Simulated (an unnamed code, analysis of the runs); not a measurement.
# A single-molecule junction: chlorophenylene with direct metal-carbon ends, between Al atomic chains

Where do the molecule's levels lie against the Fermi level, and what passes?

Method: DFT PBE, plane waves, PAW; relaxation of a junction, electrodes held but for their tips, in the first sound run; inputs show where later runs differ, in the unnamed code.

### 1. Set-up

The cell holds 22 atoms: 12 Al, 6 C, 1 Cl and 3 H. Its edges and angles: a = 11.350 Å, b = 7.000 Å, c = 33.105 Å, α = 90.0°, β = 90.0°, γ = 90.0°. Electrodes: Al atomic chain; the apex atoms were set 6.595 Å apart; the free molecule is Clc1ccccc1. Regions: lower lead, 6 atoms (6 Al); bridge, 10 atoms (6 C, 1 Cl and 3 H); upper lead, 6 atoms (6 Al). Vacuum lies along a and b. The structure is stacked along c, and the current runs across the ab planes.

### 2. Relaxation of the scattering region

The bridge and the electrodes' tips relax, while 8 atoms stay at the lead's spacing, so that the ends still repeat as a lead.

The input, input.yaml:

```yaml
crystal:
  lattice:
    - [11.35, 0.0, 0.0]
    - [0.0, 7.0, 0.0]
    - [0.0, 0.0, 33.1052981594]
  atoms:
    - { symbol: Al, position: [0.475577762, 0.50000021, 0.0] }
    - { symbol: Al, position: [0.475577762, 0.50000021, 0.072798015] }
    - { symbol: Al, position: [0.475577762, 0.50000021, 0.14559603] }
    - { symbol: Al, position: [0.475577762, 0.50000021, 0.218394046] }
    - { symbol: Al, position: [0.475577762, 0.50000021, 0.291192061] }
    - { symbol: Al, position: [0.475577762, 0.50000021, 0.363990076] }
    - { symbol: C, position: [0.475862548, 0.500000182, 0.421414336] }
    - { symbol: C, position: [0.582476216, 0.500000187, 0.442427581] }
    - { symbol: C, position: [0.582127555, 0.500000002, 0.484542537] }
    - { symbol: Cl, position: [0.713523144, 0.499999854, 0.510481714] }
    - { symbol: C, position: [0.476062977, 0.499999992, 0.505787806] }
    - { symbol: C, position: [0.369534212, 0.50000003, 0.484724006] }
    - { symbol: C, position: [0.369507429, 0.500000059, 0.442568587] }
    - { symbol: H, position: [0.665126533, 0.499999895, 0.425870065] }
    - { symbol: H, position: [0.286614546, 0.49999979, 0.501160641] }
    - { symbol: H, position: [0.286476856, 0.49999998, 0.426177261] }
    - { symbol: Al, position: [0.475577762, 0.50000021, 0.563211909] }
    - { symbol: Al, position: [0.475577762, 0.50000021, 0.636009924] }
    - { symbol: Al, position: [0.475577762, 0.50000021, 0.708807939] }
    - { symbol: Al, position: [0.475577762, 0.50000021, 0.781605954] }
    - { symbol: Al, position: [0.475577762, 0.50000021, 0.85440397] }
    - { symbol: Al, position: [0.475577762, 0.50000021, 0.927201985] }
kpoints:
  mp_grid: { grid: [1, 1, 2] }
scf:
  occupations: { method: fermi_dirac, width: 0.1 }
hamiltonian:
  xc: pbe
relax:
  constraints: [{ sites: [0, 1, 2, 3, 18, 19, 20, 21] }]
  f_tol: 0.05
  max_steps: 35
```

Launch:

```
$ dft run input.yaml --threads 8 --pin off --max-ram 16384MiB --backend cpu --events-out ev --progress --plain --runs-dir out
```

The runs that follow: transmission, functional PBE; landauer integrals; the open system; A varied input; the molecule alone.

Before running: what should come out for the conductance, PBE?

The junction conducts 0.188 G₀ at 300 K. The thermopower is negative: weighted over the thermal window, the transmission is larger above the Fermi level than below it; between chains, a band edge of the lead can set that sign as well as the molecule's levels. Semilocal functionals put a molecule's frontier levels too near the Fermi level, so conductances off resonance usually come out too high.

| Item | Value |
| --- | --- |
| HOMO-LUMO gap of the free, neutral molecule | 4.57 eV |
| conductance, PBE | 0.188 G₀ (one error term of 77 %, so a rough value at best) |
| thermopower, PBE | -32.7 μV/K (rough, as the conductance is) |
| conductance, LDA | 0.225 G₀ (one error term of 77 %, so a rough value at best) |
| thermopower, LDA | -34.0 μV/K (rough, as the conductance is) |

Atomic chains are idealised electrodes: their few narrow bands shape T(E) and they screen less than a metal face. Transport is coherent and elastic here: the atoms are frozen, so scattering by vibrations plays no part. The free region is short: held atoms still bear up to 1.1 eV/Å after a relaxation. In 3 runs the program finds the step of the lead's Hamiltonian too large, so longer leads may change the transmission. One term of the program's error estimate for a conductance, of a junction or of the perfect wire, reaches 77 % in this session.

Wall times in the study that this comes from, which may hold more runs than are used here (unnamed code, cutoff 420 eV), all on 8 threads of Arm Neoverse N1, shared host:

| run | level | formula | atoms | k-mesh | wall time |
| --- | --- | --- | --- | --- | --- |
| relaxation of atoms | PBE | H5C6Cl | 12 | 1×1×1 | 9 s |
| relaxation of atoms | PBE | Al12H3C6Cl | 22 | 1×1×2 | 1.8 min |
| SCF, transmission and DOS | PBE | Al12H3C6Cl | 22 | 1×1×3 | 47 s |
| SCF, transmission and DOS | LDA | Al12H3C6Cl | 22 | 1×1×3 | 44 s |
| SCF, transmission and DOS (altered settings) | PBE | Al12H3C6Cl | 22 | 1×1×3 | 17 min |

[Logs are printed without paths, hosts, clocks, repeated set-up lines and the standing remarks that a program may print on its own settings, such as how far it seeks lower states.]

[Hosts, paths, dates, database ids (printed as entryN), source tags and the programs' standing remarks are cut or masked in the printed files.]
